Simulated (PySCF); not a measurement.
Vertical excitations of a molecule C₂H₈O₂Si from TDDFT-B3LYP/def2-SVPD run with PySCF, as energy in eV (oscillator strength): 7.06 (0.024), 7.45 (0.007), 7.62 (0.013), 7.66 (0.012), 8.01 (0.008), 8.13 (0.016), 8.31 (0.018), 8.49 (0.021), 8.51 (0.031), 8.62 (0.014). Lowest triplet (TDA): 6.83 eV. The structure is a stationary point at r2SCAN-D4/def2-SVP. One conformer was computed; it need not be the lowest.

### Question
Which structure fits?
(A) OC[C@@H](O)[SiH3]
(B) C[C@H](O)[SiH2]O
(C) C[Si@H](O)CO
(D) CCO[SiH2]O

### Answer
D, CCO[SiH2]O
